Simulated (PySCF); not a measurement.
Gas-phase reaction: 2 In(CH3)3.NH3 + InH = 3 InCH3 + 2 NH2 + 3 CH4

Computed with PySCF and rigid-rotor harmonic-oscillator thermochemistry at 1 bar. † marks an energy on the PBE0/def2-TZVP geometry and frequencies. MP2 and CCSD(T) freeze the core. Open shells (unrestricted): NH2 (multiplicity 2); the rest are closed-shell singlets. B3LYP is the form with VWN-RPA correlation. In: scalar-relativistic def2 core potential, no spin-orbit coupling. Adducts (In(CH3)3.NH3) have no counterpoise correction, and HF, PBE, BLYP, B3LYP and PBE0 lack dispersion. In(CH3)3.NH3, InH, InCH3: computed as isolated molecules; such fragments, hydroxides, amides, oligomers or adducts are transient or little studied in the gas. MP2 isn't extrapolated to the basis-set limit; its ΔH°(298 K) is 517.8 kJ in def2-SVP and 523.6 kJ in def2-TZVPP. CCSD(T) isn't extrapolated to the basis-set limit. The harmonic model lacks anharmonicity and excited electronic states, which grow with temperature; levels with a mode under 35 cm⁻¹ are left out. Soft modes under 120 cm⁻¹ make the harmonic entropy rough for In(CH3)3.NH3.

```tsv
level	ΔE electronic, kJ	ΔH°(298 K), kJ	ΔS°(298 K), J/K	ΔG°(1600 K), kJ
B3LYP/def2-TZVP†	387	350	603	-516
CCSD(T)/def2-SVP†	487	450	603	-416
HF/def2-TZVP†	247	210	603	-656
M06-2X/def2-TZVP†	530	493	603	-373
MP2/def2-SVP†	555	518	603	-348
MP2/def2-TZVPP†	561	524	603	-342
PBE/def2-TZVP†	466	429	603	-437
PBE0/def2-SVP†	501	464	603	-402
r2SCAN/def2-TZVP†	483	446	603	-420
LDA/def2-TZVP†	692	655	603	-211
ωB97M-V/def2-TZVP†	531	494	603	-372
```
ΔH° is lowest at HF/def2-TZVP† and highest at LDA/def2-TZVP†. No reference value is set beside these.
